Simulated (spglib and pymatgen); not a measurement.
TbSnIr: a form to analyse

Space group P-62m (No. 189); a = b = 7.430 Å, c = 3.987 Å, α = β = 90.00°, γ = 120.00°

```tsv
atom	site	symmetry	x	y	z
Tb	3f	m2m	0.0000	0.5928	0.0000
Sn	3g	m2m	0.7428	0.7428	0.5000
Ir	2d	-6..	0.3333	0.6667	0.5000
Ir	1a	-62m	0.0000	0.0000	0.0000
```

Compute the powder pattern for Mo Kα radiation (λ = 0.71073 Å).

Simulated powder pattern, Mo Kα, λ = 0.71073 Å (kinematic, ideal powder, no thermal factors, no anomalous dispersion; the 30 strongest lines at most, above 1 %, up to 2θ = 45°):

```
2θ (°)  d (Å)  I/Imax (%)         hkl
------  -----  ----------  ----------
10.98   3.715          13  (1 1 -2 0)
12.04   3.389         9.6  (1 0 -1 1)
15.03   2.718          79  (1 1 -2 1)
16.32   2.504         100  (2 0 -2 1)
16.80   2.432          33  (2 1 -3 0)
19.07   2.145          48  (3 0 -3 0)
19.71   2.076          40  (2 1 -3 1)
20.54   1.994          29      (0002)
22.06   1.857         8.9  (2 2 -4 0)
22.97   1.785         9.8  (3 1 -4 0)
25.20   1.629          12  (3 1 -4 1)
26.65   1.542          18  (2 1 -3 2)
28.17   1.460          32  (3 0 -3 2)
29.32   1.404          11  (4 1 -5 0)
29.75   1.384          39  (3 2 -5 1)
30.32   1.359         7.3  (2 2 -4 2)
31.00   1.330         8.0  (3 1 -4 2)
31.13   1.324         7.1  (4 1 -5 1)
33.00   1.251         8.5  (1 1 -2 3)
33.63   1.228          13  (2 0 -2 3)
33.74   1.225          13  (5 0 -5 1)
35.48   1.166         7.2  (2 1 -3 3)
35.58   1.163         5.9  (4 2 -6 1)
36.07   1.148          12  (4 1 -5 2)
37.34   1.110         8.0  (5 1 -6 1)
39.49   1.052         4.7  (3 3 -6 2)
40.04   1.038         5.1  (4 2 -6 2)
40.35   1.030         7.7  (5 2 -7 0)
42.17   0.988          13  (3 2 -5 3)
43.80   0.953         5.1  (6 1 -7 1)
```

Structure: Materials Project mp-1205755, relaxed with DFT. By spglib and pymatgen, symprec 0.01 Å.
